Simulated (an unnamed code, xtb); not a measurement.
Zero-point energy: GFN2-xTB against B3LYP (VWN5)-D3(BJ) for 7 heavy main-group (beyond krypton) species (kcal/mol; each level at its own relaxed geometries; xtb for GFN2-xTB; the unnamed code for the rest; where no basis is named, def2-TZVP with def2 ECPs; DFT functionals carry a dispersion term only where D3 is named).

```csv
species,quantity,GFN2-xTB,B3LYP (VWN5)-D3(BJ),GFN2-xTB − B3LYP (VWN5)-D3(BJ)
"Sb2Te, planar, 3 bonds (2 Sb with 2 neighbours, 1 Te with 2 neighbours) (C2v), singlet",harmonic zero-point energy,0.74,0.74,0.00
"Sb2Cl4, [Cl][Sb]([Cl])[Sb]([Cl])[Cl] (C2h), singlet",harmonic zero-point energy,2.78,3.00,-0.23
"SnH2(CH3)2, singlet",harmonic zero-point energy,52.36,53.31,-0.95
"SnI4, singlet",harmonic zero-point energy,1.44,1.50,-0.06
"Bi(CH3)3, singlet",harmonic zero-point energy,67.84,67.02,+0.82
"SnHCl3, singlet",harmonic zero-point energy,4.85,6.48,-1.62
"InCl(OH)2, singlet",harmonic zero-point energy,15.19,16.91,-1.72
```

Over these rows GFN2-xTB lies above B3LYP (VWN5)-D3(BJ) in 1 and below it in 5. Mean signed difference -0.54 kcal/mol (median -0.23), mean absolute 0.77 kcal/mol. Range: -1.72 (InCl(OH)2, singlet) to +0.82 (Bi(CH3)3, singlet); the mean absolute value is 3.6 % of the mean B3LYP (VWN5)-D3(BJ) value.

B3LYP (VWN5)-D3(BJ) is itself an approximate functional, so these are differences between two approximations. How the rows were picked: each rests on the lowest structure that B3LYP (VWN5)-D3(BJ) found for a species, here main-group singlets alone, and only if it has the bonds drawn (isomer and cluster sets apart). 11 such values of this class stand on points that pass the checks (modes over 15 cm⁻¹, clear bonding, no singlet with degenerate open orbitals and, where defined, T1 under 0.022 for singlets or 0.03 for open shells and <S²> within 0.1 of the pure value); species with a large T1 in CCSD(T) are not taken. For 7 of them GFN2-xTB reaches like points (same bonds, angles within 12°, torsions within 30°, angle sums at three-coordinate atoms within 8°) that pass too; the other 4 are left out, so the spread may be understated. All of them are shown. Differences are taken before rounding.

Sb2Te, planar, 3 bonds (2 Sb with 2 neighbours, 1 Te with 2 neighbours) (C2v), singlet, Sb2Cl4, [Cl][Sb]([Cl])[Sb]([Cl])[Cl] (C2h), singlet, Bi(CH3)3, singlet: Spin–orbit coupling is left out, which matters for heavy atoms.
Sb2Te, planar, 3 bonds (2 Sb with 2 neighbours, 1 Te with 2 neighbours) (C2v), singlet: The multiplicity was held at 1; other spin states were not compared, and one may lie lower.
